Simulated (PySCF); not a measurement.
Gas-phase reaction: 2 SnHCl3 = SnCl4 + SnH2 + Cl2

Computed with PySCF and rigid-rotor harmonic-oscillator thermochemistry at 1 bar. † marks an energy on the PBE0/def2-TZVP geometry and frequencies; other levels use their own. MP2 and CCSD(T) freeze the core. All species are closed-shell singlets. Sn: scalar-relativistic def2 core potential, no spin-orbit coupling. SnHCl3, SnH2: computed as isolated molecules; such fragments, hydroxides, amides, oligomers or adducts are transient or little studied in the gas. MP2 isn't extrapolated to the basis-set limit; its ΔH°(298 K) is 461.6 kJ in def2-SVP and 446.4 kJ in def2-TZVPP. CCSD(T) isn't extrapolated to the basis-set limit; its ΔH°(298 K) is 428.9 kJ in def2-SVP and 427.0 kJ in def2-TZVPP. The harmonic model lacks anharmonicity and excited electronic states, which grow with temperature; levels with a mode under 35 cm⁻¹ are left out. Soft modes under 120 cm⁻¹ make the harmonic entropy rough for SnHCl3, SnCl4.

```csv
level,"ΔE electronic, kJ","ΔH°(298 K), kJ","ΔS°(298 K), J/K","ΔG°(1800 K), kJ"
BLYP/def2-TZVP†,382,372,129,154
CCSD(T)/def2-SVP†,439,429,129,211
M06-2X/def2-TZVP†,457,447,129,229
MP2/def2-TZVPP†,456,446,129,228
PBE/def2-SVP,423,414,129,195
PBE/def2-TZVP†,410,400,129,182
PBE0/def2-SVP†,448,438,129,220
PBE0/def2-TZVP,433,424,129,206
r2SCAN/def2-TZVP†,449,440,129,221
LDA/def2-TZVP†,442,432,129,214
ωB97X-V/def2-TZVP†,448,439,129,221
```
ΔH° is lowest at BLYP/def2-TZVP† and highest at M06-2X/def2-TZVP†. No reference value is set beside these.
